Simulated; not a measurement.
# Tunnelling decay and corrugation (surface alloy): Au(110)-(2x1)-Na surface alloy; Pt(111)-c(4x2)-In surface alloy; and others

A simple barrier model says that the current falls as exp(−2κz) with κ = 0.512 √φ (Å⁻¹, φ in eV). How well does that hold over real surfaces, and how fast does atomic contrast fade as the tip draws back?

Set-up. Plane waves with PAW datasets (the program's set soft_2), functional as listed; relaxed slabs, Tersoff-Hamann images of the filled states within the window listed under the Fermi level. κ is fitted to the planar mean between 3 and 5 Å over the top atom; the model's barrier is the work function plus half the window. A setpoint is the mean density at the height named.

What came out:

| surface | functional | work function (eV) | window (eV) | κ, model (Å⁻¹) | κ, fitted (Å⁻¹) | near setpoint (Å): corrugation (Å) | far setpoint (Å): corrugation (Å) |
| --- | --- | --- | --- | --- | --- | --- | --- |
| Au(110)-(2x1)-Na surface alloy | PBE-D3(BJ) | 3.03 | 0.20 | 0.91 | 1.04 | 3: 0.326 | 4.5: 0.161 |
| Cu(111)-(2x1)-Tl surface alloy | PBE | 3.63 | 0.20 | 0.99 | 1.02 | 2.5: 0.806 | 4: 0.319 |
| W(100)-c(2x2)-Mn surface alloy | PBE | 3.78 | 0.50 | 1.03 | 1.04 | 2.5: 0.176 | 4: 0.096 |
| Pb(111)-(√3×√3)R30°-Cu surface alloy | PBE | 3.82 | 0.30 | 1.02 | 1.06 | 2.5: 0.193 | 4: 0.019 |
| Pt(100)-(3x1)-Na surface alloy | PBE-D3(BJ) | 4.02 | 0.50 | 1.06 | 1.09 | 2.5: 0.425 | 4: 0.333 |
| Ir(100)-(3x1)-Pb surface alloy | PBE-D3(BJ) | 4.42 | 0.30 | 1.10 | 1.17 | 2.5: 0.675 | 4: 0.497 |
| Pd(100)-c(2x2)-Sb surface alloy | PBE | 4.44 | 0.40 | 1.10 | 1.14 | 3: 0.252 | 5: 0.121 |
| Cu(100)-c(2x2)-Fe surface alloy | PBE | 4.49 | 0.50 | 1.12 | 1.15 | 3: 0.159 | 5: 0.068 |
| Pt(111)-(2x1)-Ge surface alloy | r2SCAN | 5.05 | 0.20 | 1.16 | 1.27 | 3: 0.503 | 4.5: 0.386 |
| Pt(111)-c(4x2)-In surface alloy | PBEsol | 5.13 | 0.40 | 1.18 | 1.25 | 2.5: 0.304 | 4: 0.140 |

What this shows: The fitted κ is 1.01 to 1.14 times the model's, and larger in 10 of 10. Momentum along the surface adds to κ² and raises it, while a barrier that has not reached its full height this near the surface lowers it. Worked for Au(110)-(2x1)-Na surface alloy: 0.512 × √(3.03 + 0.10) = 0.91 Å⁻¹; with the fitted 1.04 Å⁻¹ the current falls by exp(2 × 1.04) = 8.0 per Å. Where it is still over 0.005 Å at the far setpoint (10 rows), the corrugation falls by a factor of 1.2 to 4.6 per Å.

**Limits.** The model has an s-wave tip and no forces between tip and sample. Semilocal potentials reach the vacuum level too fast, without an image tail. The surfaces are built from prototypes and need not be the stable ones; functionals, windows and heights differ between rows (the narrowest window from 0.2 eV on is taken, and runs with charge in the vacuum are left out), and rows with Cr, Mn, Fe, Co, Ni or Gd rest on one magnetic start or none. The table is a selection: not every member that was run is listed.

Measured cost of this study's runs, whether or not they are used above, on shared hosts:

| run | level | formula | atoms | k-mesh | cutoff | hardware | runs | wall time |
| --- | --- | --- | --- | --- | --- | --- | --- | --- |
| relaxation of atoms | PBE-D3(BJ) | NaAu9 | 10 | 7×5×1 | 420 eV | 4 threads of Intel Xeon 6975P-C (Granite Rapids) | 1 | 34 s |
| SCF and DOS | PBE-D3(BJ) | NaAu9 | 10 | 14×10×1 | 420 eV | 4 threads of Intel Xeon 6975P-C (Granite Rapids) | 1 | 51 s |
| relaxation of atoms | PBE | TlCu7; SbPd7 | 8 | 7×7×1 to 6×12×1 | 420 eV | 4 threads of Arm Neoverse V1 | 2 | 34 s to 2.2 min each |
| SCF and DOS | PBE | TlCu7; SbPd7 | 8 | 16×16×1 to 12×30×1 | 420 eV | 4 threads of Arm Neoverse V1 | 2 | 62 s to 4.1 min each |
| relaxation of atoms | PBE, spin-polarised | MnW9; FeCu7 | 8 to 10 | 6×6×1 to 8×8×1 | 420 eV | 4 threads of Arm Neoverse V1 | 2 | 2.4 min each |
| SCF and DOS | PBE, spin-polarised | MnW9; FeCu7 | 8 to 10 | 14×14×1 to 16×16×1 | 420 eV | 4 threads of Arm Neoverse V1 | 2 | 2.8 to 4.4 min each |
| SCF | LDA, spin-polarised | MnW9 | 10 | 14×14×1 | 420 eV | 4 threads of Arm Neoverse V1 | 1 | 3.6 min |
| SCF | RPBE, spin-polarised | MnW9 | 10 | 14×14×1 | 420 eV | 4 threads of Arm Neoverse V1 | 1 | 3.7 min |
| relaxation of atoms | PBE | CuPb11 | 12 | 5×5×1 | 420 eV | 8 threads of Arm Neoverse N1 | 1 | 83 s |
| SCF and DOS | PBE | CuPb11 | 12 | 12×12×1 | 420 eV | 8 threads of Arm Neoverse N1 | 1 | 71 s |
| SCF | RPBE | CuPb11 | 12 | 12×12×1 | 420 eV | 8 threads of Arm Neoverse N1 | 1 | 64 s |
| SCF | r2SCAN | CuPb11 | 12 | 12×12×1 | 500 eV | 8 threads of Arm Neoverse N1 | 1 | 1.9 min |
| relaxation of atoms | PBE-D3(BJ) | NaPt11 | 12 | 4×10×1 | 420 eV | 4 threads of Arm Neoverse V1 | 1 | 3.2 min |
| SCF and DOS | PBE-D3(BJ) | NaPt11 | 12 | 8×22×1 | 420 eV | 4 threads of Arm Neoverse V1 | 1 | 3.8 min |
| relaxation of atoms | PBE-D3(BJ) | Ir11Pb | 12 | 4×10×1 | 420 eV | 4 threads of Intel Xeon Platinum 8259CL at 2.50GHz (Skylake/Cascade Lake) | 1 | 1.9 min |
| SCF and DOS | PBE-D3(BJ) | Ir11Pb | 12 | 8×22×1 | 420 eV | 4 threads of Intel Xeon Platinum 8259CL at 2.50GHz (Skylake/Cascade Lake) | 1 | 3.1 min |
| SCF | LDA | SbPd7 | 8 | 16×16×1 | 420 eV | 4 threads of Arm Neoverse V1 | 1 | 64 s |
| SCF | r2SCAN | SbPd7 | 8 | 16×16×1 | 500 eV | 4 threads of Arm Neoverse V1 | 1 | 2.5 min |
| relaxation of atoms | r2SCAN | GePt7 | 8 | 6×11×1 | 500 eV | 4 threads of Arm Neoverse V2 | 1 | 7.7 min |
| SCF and DOS | r2SCAN | GePt7 | 8 | 12×24×1 | 500 eV | 4 threads of Arm Neoverse V2 | 1 | 6.7 min |
| relaxation of atoms | PBEsol | InPt15 | 16 | 5×6×1 | 420 eV | 4 threads of Arm Neoverse N1 | 1 | 5.3 min |
| SCF and DOS | PBEsol | InPt15 | 16 | 12×12×1 | 420 eV | 4 threads of Arm Neoverse N1 | 1 | 8.4 min |
